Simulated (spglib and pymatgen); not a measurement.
Simulated powder pattern, Co Kα, λ = 1.79026 Å (kinematic, ideal powder, no thermal factors, no anomalous dispersion; the 14 strongest lines at most, above 1 %, up to 2θ = 90°):

```tsv
2θ (°)	I/Imax (%)
21.28	18
24.62	21
35.10	100
41.42	5.7
43.35	61
50.49	59
55.39	1.3
56.96	11
62.98	38
67.29	2.9
74.19	34
78.21	2.4
79.54	6.1
84.80	18
```

Q: To which candidate does the pattern belong?
(A) Rb2LiTiF6, Fm-3m (No. 225), a = b = c = 8.3955 Å, α = β = γ = 90.00°
(B) Rb2LiYF6, Fm-3m (No. 225), a = b = c = 8.7133 Å, α = β = γ = 90.00°
(C) Rb2LiTlF6, Fm-3m (No. 225), a = b = c = 8.6913 Å, α = β = γ = 90.00°
(D) Rb2LiScF6, Fm-3m (No. 225), a = b = c = 8.4671 Å, α = β = γ = 90.00°

A: A, Rb2LiTiF6, Fm-3m (No. 225), a = b = c = 8.3955 Å, α = β = γ = 90.00°

Other candidates: Rb2LiYF6, DFT-relaxed, Materials Project mp-1110649; Rb2LiScF6, DFT-relaxed, Materials Project mp-1113703; Rb2LiTlF6, DFT-relaxed, Materials Project mp-1113693.

Coordinates from mp-1113704 of the Materials Project (computed, not measured). Analysis: spglib and pymatgen, 0.01 Å.
